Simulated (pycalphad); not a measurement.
CALPHAD calculation (pycalphad, COST 507 light-alloy database (1999)), 1 atm. The data set is of 1999 and partly superseded. Not assessed as a whole: an extrapolation from subsystems, which can miss ternary compounds. Amounts are mole fractions of atoms.

### Question
Give the equilibrium state of Al-0.37Zn-0.63Mg-11.6Cu (at.%) at 650 K.

### Answer
fcc, fraction 0.659, with 0.56 Zn, 0.96 Mg, 0.57 Cu at.%; ALCU_THETA, fraction 0.341, with no Zn, no Mg, 32.9 Cu at.%.

### Question
Give the equilibrium state of Al-0.37Zn-0.63Mg-11.6Cu (at.%) at 600 K.

### Answer
fcc, fraction 0.655, with 0.57 Zn, 0.83 Mg, 0.32 Cu at.%; ALCU_THETA, fraction 0.342, with no Zn, no Mg, 33.1 Cu at.%; SPHASE, fraction 0.003, with no Zn, 25.0 Mg, 25.0 Cu at.%.

Database names, with the compositions (at.%) that they take in these runs: ALCU_THETA: Al 67 Cu 32; SPHASE: Al 50 Mg 25 Cu 25. An entry "none" or "no" means that the model of the phase leaves that element out.
